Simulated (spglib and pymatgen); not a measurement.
# BaLi(BS2)3: one structure

```yaml
crystal:
  lattice:
    - [7.65280, -4.46378, 0.00000]
    - [7.65280, 4.46378, 0.00000]
    - [-3.93046, 0.00000, 7.45733]
  atoms:
    - { symbol: Ba, position: [0.13720, 0.38120, 0.02500] }
    - { symbol: Ba, position: [0.38120, 0.13720, 0.52500] }
    - { symbol: Li, position: [0.49890, 0.70370, 0.06890] }
    - { symbol: Li, position: [0.70370, 0.49890, 0.56890] }
    - { symbol: B, position: [0.84280, 0.75620, 0.45310] }
    - { symbol: B, position: [0.75620, 0.84280, 0.95310] }
    - { symbol: B, position: [0.02050, 0.01590, 0.55060] }
    - { symbol: B, position: [0.01590, 0.02050, 0.05060] }
    - { symbol: B, position: [0.24490, 0.61390, 0.47700] }
    - { symbol: B, position: [0.61390, 0.24490, 0.97700] }
    - { symbol: S, position: [0.42090, 0.43670, 0.91960] }
    - { symbol: S, position: [0.43670, 0.42090, 0.41960] }
    - { symbol: S, position: [0.24520, 0.83820, 0.56010] }
    - { symbol: S, position: [0.83820, 0.24520, 0.06010] }
    - { symbol: S, position: [0.98660, 0.81320, 0.99420] }
    - { symbol: S, position: [0.81320, 0.98660, 0.49420] }
    - { symbol: S, position: [0.56070, 0.05530, 0.93860] }
    - { symbol: S, position: [0.05530, 0.56070, 0.43860] }
    - { symbol: S, position: [0.64790, 0.72150, 0.41470] }
    - { symbol: S, position: [0.72150, 0.64790, 0.91470] }
    - { symbol: S, position: [0.00650, 0.23750, 0.59480] }
    - { symbol: S, position: [0.23750, 0.00650, 0.09480] }
```

Task: Write the same structure as an XYZ file.

Result: 
```xyz
22
Lattice="7.6528 -4.4638 0.0000 7.6528 4.4638 0.0000 -3.9305 0.0000 7.4573" Properties=species:S:1:pos:R:3 pbc="T T T"
Ba     3.8689     1.0892     0.1864
Ba     1.9037    -1.0892     3.9151
Li     8.9324     0.9142     0.5138
Li     6.9672    -0.9142     4.2425
B     10.4559    -0.3866     3.3789
B      8.4907     0.3866     7.1076
B     -1.8855    -0.0205     4.1060
B      0.0797     0.0205     0.3773
B      4.6974     1.6471     3.5571
B      2.7322    -1.6471     7.2858
S      2.9486     0.0705     6.8578
S      4.9138    -0.0705     3.1291
S      6.0896     2.6470     4.1768
S      8.0548    -2.6470     0.4482
S      9.8658    -0.7740     7.4141
S     11.8311     0.7740     3.6854
S      1.0250    -2.2560     6.9994
S      2.9902     2.2560     3.2708
S      8.8498     0.3285     3.0926
S      6.8846    -0.3285     6.8212
S     -0.4706     1.0311     4.4356
S      1.4947    -1.0311     0.7070
```

The structure is the DFT-relaxed one (GGA, GGA+U or r2SCAN) of Materials Project entry mp-557892. Analysis: spglib and pymatgen, 0.01 Å.
